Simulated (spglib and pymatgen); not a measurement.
Space group P2₁/m (No. 11); a = 8.2156 Å, b = 8.4103 Å, c = 10.1595 Å, α = 90.00°, β = 108.40°, γ = 90.00°

```tsv
atom	site	symmetry	x	y	z
Rb	2e	m	0.2164	0.2500	0.5523
Rb	2e	m	0.2567	0.2500	0.0662
Cd	2e	m	0.2245	0.7500	0.3002
I	2e	m	0.5895	0.2500	0.4166
I	4f	1	0.9930	0.0071	0.2390
I	2e	m	0.4220	0.7500	0.1212
```

### Question
With the formal charges Rb +1, Cd +2, I -1, give the electrostatic site potentials and the Ewald energy per formula unit.

### Answer
Ewald energy -34.82 eV per Rb2CdI4 (-3360 kJ/mol). Potentials: Rb (2e at 0.216, 0.250, 0.552) -5.91 V, Rb (2e at 0.257, 0.250, 0.066) -7.10 V, Cd (2e) -13.19 V, I (2e at 0.589, 0.250, 0.417) 8.03 V, I (4f) 7.58 V, I (2e at 0.422, 0.750, 0.121) 7.06 V (zero of potential: the cell average). This is the point-charge term alone, without repulsion, polarisation or covalency.

The structure is the DFT-relaxed one (GGA, GGA+U or r2SCAN) of Materials Project entry mp-1209531. By spglib and pymatgen, symprec 0.01 Å.
